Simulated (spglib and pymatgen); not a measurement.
An unreduced description of a crystal follows.

```xyz
8
Lattice="1.7285 2.1773 5.9344 -3.4569 0.0000 11.8689 0.0000 0.0000 11.8689" Properties=species:S:1:pos:R:3 pbc="T T T"
C     -0.7980     2.1346    15.9312
C     -0.7980     2.1346    24.8532
C     -0.7980     0.6773    12.9844
C     -0.7980     0.6773    15.9312
Ni     0.9304     1.4059     8.5233
Sc    -0.7980     1.4059    10.7461
Sc     0.9304     1.4059    14.4578
Sc    -0.7980     1.4059    18.1694
```

### Question
Determine the space group and list the independent atoms.

### Answer
Orthorhombic, point group mmm, Pearson symbol oI16; the primitive cell holds 8 atoms. Sites, in one of the equivalent choices of origin:

Space group Immm (No. 71); a = 3.4569 Å, b = 4.3546 Å, c = 11.8689 Å, α = 90.00°, β = 90.00°, γ = 90.00°

| atom | site | symmetry | x | y | z |
|---|---|---|---|---|---|
| Sc | 4j | mm2 | 0.5000 | 0.0000 | 0.1873 |
| Sc | 2c | mmm | 0.0000 | 0.0000 | 0.5000 |
| Ni | 2a | mmm | 0.0000 | 0.0000 | 0.0000 |
| C | 8l | m.. | 0.0000 | 0.3327 | 0.1241 |

Coordinates from mp-1025464 of the Materials Project (computed, not measured). Analysis: spglib and pymatgen, 0.01 Å.
